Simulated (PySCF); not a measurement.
BHN, SMILES [B]=N (connectivity only; charge and spin as stated), charge +1, multiplicity 1.

The structure is a stationary point at ωB97X-D3(BJ)/def2-TZVPD. The multiplicity is an assumed one; other spin states were not compared. The isomer is the one that the SMILES or the coordinates give; other isomers of the formula were not compared.

Two levels are set side by side: PBE/def2-TZVPD (PySCF) and HF/def2-TZVPD (PySCF). Same geometry, gas phase. Differences are taken from unrounded values.

```csv
quantity,PBE
orbital gap (eV),0.39
highest occupied level (eV),-15.92
lowest empty level (eV),-15.53
mean polarisability (bohr³),25.0
```

Problem. These are the PBE values. What does HF give? (The exact figures need the calculation; the answer reports its results.)

Solution. 
```json
[
 {"quantity": "orbital gap (eV)", "HF": "9.91", "PBE minus HF": "-9.52"},
 {"quantity": "highest occupied level (eV)", "HF": "-20.41", "PBE minus HF": "4.49"},
 {"quantity": "lowest empty level (eV)", "HF": "-10.50", "PBE minus HF": "-5.04"},
 {"quantity": "mean polarisability (bohr³)", "HF": "17.8", "PBE minus HF": "7.2"}
]
```

Without exact exchange PBE keeps part of each electron's self-repulsion, which lifts occupied levels and narrows the gap. Loosely held outer electrons make PBE densities more polarisable. Differences between two approximate levels are no errors against the true value.

Rough cost on one machine, each run with all the roots and properties that it gave: HF against PBE about 1/6.
